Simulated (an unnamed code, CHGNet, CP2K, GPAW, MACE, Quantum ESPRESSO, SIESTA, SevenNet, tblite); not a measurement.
## Ge(100) slab, H on the bottom face, dimerised (64 atoms) in tblite

Wanted: tblite inputs and outputs for Ge(100) slab, H on the bottom face, dimerised (64 atoms), checked against a plane-wave reference.

Calculated with tblite 0.8.0; the method is named at each step.

## (1) Set-up

The cell holds 64 atoms: 48 Ge and 16 H. Cell: a = 16.003 Å, b = 8.002 Å, c = 17.956 Å, α = 90.0°, β = 90.0°, γ = 90.0°. It derives from Ge (diamond-structure). Diamond-structure Ge (a = 5.658 Å), (100) slab of 6 atomic planes, 4 x 2 surface cells, H on the broken bonds of the bottom face, 10 Å of vacuum; top atoms paired into dimers, p(2x2) buckling; displaced by a Gaussian of 0.02 Å. Then every atom was moved at random, 0.02 Å r.m.s. a Cartesian component (hydrogen 0.6 of that). Regions: slab, 48 atoms (48 Ge); hydrogen, 16 atoms (16 H). Vacuum lies along c.

The yardstick, on the same geometry:

- method: Kohn-Sham DFT, PBE, PAW, plane waves (unnamed code); cutoff 420 eV, Γ point, fermi-dirac smearing of 0.05 eV; PAW set soft_2
- r.m.s. force component: 0.615 eV/Å
- longest force: 3.734 eV/Å
- SCF cycles: 12
- time: 17 s on 8 threads of Arm Neoverse V2, shared host
- CPU time: 2.1 min

## (2) GFN1-xTB

Method: GFN1-xTB tight binding, diagonalisation.

File run.py:

```python
import numpy as np
from ase.io import read
from tblite.ase import TBLite

atoms = read("structure.xyz")
atoms.calc = TBLite(method="GFN1-xTB", electronic_temperature=580, accuracy=1.0, max_iterations=250, mixer_damping=0.1, verbosity=1)
energy = atoms.get_potential_energy()
forces = atoms.get_forces()
print(f"energy {energy:.6f} eV")
print("forces (eV/A)")
for i, (a, f) in enumerate(zip(atoms, forces)):
    print(f"{i:4d} {a.symbol:2s} {f[0]:10.5f} {f[1]:10.5f} {f[2]:10.5f}")
print("charges (e)")
print(np.array2string(atoms.get_charges(), precision=4, suppress_small=True, max_line_width=110, threshold=100000))
```

File structure.xyz:

```xyz
64
Lattice="16.00324 0.00000 0.00000 0.00000 8.00162 0.00000 0.00000 0.00000 17.95585" Properties=species:S:1:pos:R:3 pbc="T T T"
Ge 2.01737 2.00449 5.86564
Ge 0.03441 1.97632 7.25632
Ge 0.00016 3.99505 8.70033
Ge 2.01465 0.05273 10.09945
Ge 2.01529 2.01265 11.55603
Ge 0.01008 2.81681 12.91618
Ge 2.04393 5.98313 5.89042
Ge 0.01568 6.01298 7.28361
Ge 15.98692 7.99306 8.71828
Ge 2.06058 4.03498 10.09334
Ge 1.97832 5.99297 11.62605
Ge 0.08482 5.20169 12.26259
Ge 6.04714 2.02657 5.85002
Ge 4.00673 1.96984 7.31503
Ge 4.02353 3.98337 8.71577
Ge 6.03834 7.99578 10.13195
Ge 6.03386 1.99816 11.57075
Ge 4.01185 2.76888 12.27965
Ge 6.05499 6.00658 5.89203
Ge 4.06466 6.01970 7.27248
Ge 4.07170 7.96657 8.72744
Ge 5.98089 3.99017 10.11381
Ge 6.01130 5.95929 11.52532
Ge 3.99633 5.19289 12.90271
Ge 10.02251 1.98296 5.85684
Ge 8.02739 1.97904 7.30713
Ge 8.02466 3.96464 8.73857
Ge 10.00443 7.96457 10.09155
Ge 10.01755 1.92799 11.58332
Ge 8.02338 2.77208 12.96556
Ge 10.03083 5.98569 5.87031
Ge 8.08564 6.05883 7.29833
Ge 8.05795 7.96161 8.71900
Ge 10.05228 4.00057 10.09927
Ge 10.01131 5.93584 11.54956
Ge 8.04147 5.20089 12.23853
Ge 14.01036 1.96776 5.87084
Ge 12.02163 2.00129 7.26404
Ge 12.01779 4.06946 8.72205
Ge 13.94794 7.94481 10.15637
Ge 14.03372 1.98280 11.54274
Ge 11.99891 2.78392 12.30981
Ge 14.03836 5.95625 5.89239
Ge 12.05588 5.95809 7.34143
Ge 12.01875 0.01088 8.72205
Ge 14.01228 3.99329 10.12961
Ge 13.99947 6.01394 11.52801
Ge 12.03732 5.24370 12.95694
H 2.02825 0.74727 4.98688
H 2.01081 3.23073 5.00286
H 2.04825 7.27467 5.03033
H 2.04697 4.74000 4.97377
H 6.04954 0.78336 4.99424
H 5.98409 3.22065 4.98706
H 6.02698 7.23394 4.98670
H 6.02346 4.71543 5.02315
[... 4 atom lines left out ...]
H 14.00460 0.76279 5.00968
H 13.97819 3.24370 4.99191
H 14.00540 7.20802 5.05996
H 14.02252 4.76032 5.03967
```

Launch:

```bash
$ OMP_NUM_THREADS=1 python run.py > output.txt
```

Output:

```text
------------------------------------------------------------
  cycle        total energy    energy error   density error
------------------------------------------------------------
      1     -85.35444203469  -8.5571157E+01   3.9048432E-01
      2     -87.87043470802  -2.5159927E+00   2.7428889E-01
      3     -88.82769590183  -9.5726119E-01   1.7789979E-01
      4     -89.11455280053  -2.8685690E-01   1.5422390E-01
      5     -88.67668094376   4.3787186E-01   1.1786200E-01
      6     -89.01482349725  -3.3814255E-01   4.9569992E-02
      7     -89.17647206523  -1.6164857E-01   1.1336805E-02
      8     -89.17695386224  -4.8179701E-04   9.2902254E-03
      9     -89.17603455091   9.1931133E-04   6.2406664E-03
     10     -89.17806259552  -2.0280446E-03   2.5195727E-03
     11     -89.17832094993  -2.5835441E-04   1.5850638E-03
     12     -89.17836422942  -4.3279490E-05   1.0496724E-03
     13     -89.17838114797  -1.6918555E-05   3.4701530E-04
     14     -89.17837307218   8.0757883E-06   4.0034551E-04
     15     -89.17837736492  -4.2927366E-06   2.5600162E-04
     16     -89.17838189067  -4.5257479E-06   5.4921271E-05
     17     -89.17838218028  -2.8960723E-07   3.0643982E-05
     18     -89.17838220198  -2.1702107E-08   2.5943166E-05
     19     -89.17838220262  -6.4505912E-10   1.3266601E-05
------------------------------------------------------------
energy -2426.667383 eV
forces (eV/A)
   0 Ge    0.17923   -0.44255    0.47010
   1 Ge   -0.23495    0.13779   -0.19356
   2 Ge    0.19587   -0.19489   -0.28207
   3 Ge    0.04388   -0.47056    0.18165
   4 Ge   -1.98601   -0.37582   -0.32731
   5 Ge    0.05127   -0.69804    0.35714
   6 Ge   -0.03516    0.23254    0.16088
   7 Ge    0.20417   -0.22208   -0.34147
   8 Ge   -0.06138    0.13646    0.07071
   9 Ge   -0.49997   -0.18853   -0.22167
  10 Ge    4.44837    2.09440   -1.40971
  11 Ge   -3.70072   -1.65723    1.33828
  12 Ge   -0.24292   -0.59915    1.17386
  13 Ge    0.22232    0.05952   -0.69749
  14 Ge    0.07720    0.36210   -0.71971
  15 Ge    0.19330   -0.06845    0.12571
  16 Ge    1.69041   -0.49883   -0.06864
  17 Ge    0.33119    0.94010    0.90048
  18 Ge    0.23342   -0.24453    0.22033
  19 Ge   -0.13836   -0.42663   -0.24944
  20 Ge   -0.36095    0.15992   -0.01826
  21 Ge    0.28514   -0.21653   -0.52007
  22 Ge   -1.61480    0.72006    0.05275
  23 Ge    0.14623    0.52651    0.43911
[...]
56 H     0.00956    1.03342   -0.21040
  57 H    -0.02819   -1.37857   -0.02433
  58 H     0.04407   -1.10940   -0.04281
  59 H    -0.06064    0.89016   -0.16844
  60 H    -0.04239    0.56592   -0.42110
  61 H    -0.01581   -1.41057    0.05700
  62 H    -0.00883   -0.90745   -0.18364
  63 H     0.04565    0.47857   -0.45815
charges (e)
[ 0.116  -0.0311 -0.0519  0.0589 -0.072   0.0186  0.1204 -0.0367 -0.0307  0.0478 -0.0832  0.1175  0.1122
 -0.0396 -0.0484  0.0551 -0.0682  0.1165  0.1184 -0.0288 -0.0277  0.0336 -0.0763  0.0275  0.1139 -0.0437
 -0.0453  0.05   -0.0689  0.023   0.1152 -0.0309 -0.0228  0.0377 -0.0857  0.1184  0.1169 -0.0378 -0.0375
  0.0595 -0.0716  0.1242  0.1063 -0.0386 -0.034   0.0291 -0.0707  0.0346 -0.0441 -0.0401 -0.0471 -0.0436
 -0.0476 -0.0353 -0.0455 -0.0469 -0.0394 -0.0424 -0.0457 -0.0394 -0.0408 -0.049  -0.0475 -0.0352]
```

Hardware: 1 thread of Arm Neoverse V2, shared host.

Banners, paths, timers and routine set-up lines are dropped from the logs unmarked, and long logs keep their key lines alone; longer cuts are marked.

Against the reference:

```yaml
r_m_s_force_component: 0.7836 eV/Å
r_m_s_difference_of_force_components: 319.8 meV/Å
longest_difference_of_force_vectors: 1416 meV/Å
force_difference_over_r_m_s_force: 52 %
slope_of_forces_against_the_reference_s: 1.177
correlation_of_force_components: 0.9234
```

Length of the force difference by element (eV/Å):

```
element  atoms  mean  most
     Ge     48  0.30   1.4
      H     16  0.85   1.0
```

Local excerpt of 9 atoms (numbers count through the whole input) about Ge11, which bears the longest force among the free atoms; x, y, z are measured from there.

| atom | x | y | z | distance (Å) | bonds | Mulliken charge (e) | Fx | Fy | Fz (eV/Å) |
| --- | --- | --- | --- | --- | --- | --- | --- | --- | --- |
| Ge11 | 0.00 | 0.00 | 0.00 | 0.00 | 4 | -0.08 | 4.45 | 2.09 | -1.41 |
| Ge12 | -1.89 | -0.79 | 0.64 | 2.15 | 3 | 0.12 | -3.70 | -1.66 | 1.34 |
| Ge10 | 0.08 | -1.96 | -1.53 | 2.49 | 4 | 0.05 | -0.50 | -0.19 | -0.22 |
| Ge24 | 2.02 | -0.80 | 1.28 | 2.52 | 3 | 0.03 | 0.15 | 0.53 | 0.44 |
| Ge4 | 0.04 | 2.06 | -1.53 | 2.57 | 4 | 0.06 | 0.04 | -0.47 | 0.18 |
| Ge18 | 2.03 | -3.22 | 0.65 | 3.87 | 3 | 0.12 | 0.33 | 0.94 | 0.90 |
| Ge6 | -1.97 | -3.18 | 1.29 | 3.95 | 3 | 0.02 | 0.05 | -0.70 | 0.36 |
| Ge5 | 0.04 | -3.98 | -0.07 | 3.98 | 4 | -0.07 | -1.99 | -0.38 | -0.33 |
| Ge47 | -3.98 | 0.02 | -0.10 | 3.98 | 4 | -0.07 | -0.81 | -0.46 | 0.61 |

Atoms are counted from 1 here, from 0 in the log.

Forces lie 52 % from the reference's.

The difference per atom is largest on H (0.85 eV/Å on average, against 0.30 on Ge).

Left out of this page: tblite IPEA1-xTB (killed or ended with an error).

## (3) Summary of results

| Property | Result |
| --- | --- |
| force difference from the reference | tblite GFN1-xTB, 52 % |

In words: Tight binding differs by 52 % (tblite GFN1-xTB); it is another model, with fitted parameters of its own, and the xTB methods hold dispersion. Periodic xTB results under one method name differ between programs and library versions. The runs have no spin polarisation, so any moments at edges, vacancies or dangling bonds can't form. The electronic-structure runs sample only Γ, in a cell whose shortest periodic width is 8 Å, which is coarse for a cell with partly filled levels.

[Also dropped from logs without a mark: logging warnings of Python, and SIESTA's first energy breakdown and zero terms.]

[Logs are printed without paths, hosts, clocks, repeated set-up lines and the standing remarks that a program may print on its own settings, such as how far it seeks lower states.]

[Hosts, paths, dates, database ids (printed as entryN), source tags and the programs' standing remarks are cut or masked in the printed files.]

[This study's Quantum ESPRESSO runs used version 7.5.]
